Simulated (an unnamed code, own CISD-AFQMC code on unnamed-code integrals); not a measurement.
CHNSi, SMILES `[C-]#[N+][SiH]` (lower singlet) (charge 0, multiplicity 1). This singlet lies 1.39 eV below the relaxed triplet at the level composite: frozen-core CCSD(T) with HF/cc-pVQZ and the correlation energy extrapolated as X^-3 from cc-pVTZ and cc-pVQZ, plus CCSDT(Q) minus CCSD(T) in cc-pVDZ // PBE0-D3(BJ)/def2-TZVP (unnamed code).

Cartesian coordinates (Å):
```xyz
4

C      1.6316    -0.8674    -0.0887
N      0.6609    -0.2052    -0.1724
Si    -0.5822     1.0127    -0.3807
H     -1.7103     0.0598    -0.0050
```
Charge 0, spin multiplicity 1.

Frozen-core energies in cc-pVDZ from the unnamed code at a geometry from PBE0-D3(BJ)/def2-TZVP; the HF reference has <S^2> = 0.00 (restricted, and unstable towards unrestricted orbitals) and the T1 diagnostic is 0.017.

```json
[
 {"level": "HF", "energy (Ha)": "-381.77968"},
 {"level": "MP2", "energy (Ha)": "-382.11787"},
 {"level": "CCSD", "energy (Ha)": "-382.14740"},
 {"level": "CCSD(T)", "energy (Ha)": "-382.16249"}
]
```

Question: Estimate the energies of CCSDT, CCSDT(Q), phaseless AFQMC, CISD trial (own CISD-AFQMC code on the unnamed code integrals; ±0.38 mHa) and CCSDTQ, and give each level's difference from CCSDTQ.

Answer: 
```json
[
 {"level": "MP2", "energy (Ha)": "-382.11787", "difference from CCSDTQ (mHa)": "46.59"},
 {"level": "CCSD", "energy (Ha)": "-382.14740", "difference from CCSDTQ (mHa)": "17.07"},
 {"level": "CCSD(T)", "energy (Ha)": "-382.16249", "difference from CCSDTQ (mHa)": "1.97"},
 {"level": "CCSDT", "energy (Ha)": "-382.16330", "difference from CCSDTQ (mHa)": "1.16"},
 {"level": "CCSDT(Q)", "energy (Ha)": "-382.16459", "difference from CCSDTQ (mHa)": "-0.13"},
 {"level": "phaseless AFQMC, CISD trial (own CISD-AFQMC code on the unnamed code integrals; ±0.38 mHa)", "energy (Ha)": "-382.16411", "difference from CCSDTQ (mHa)": "0.35"},
 {"level": "CCSDTQ", "energy (Ha)": "-382.16446", "difference from CCSDTQ (mHa)": "0.00"}
]
```
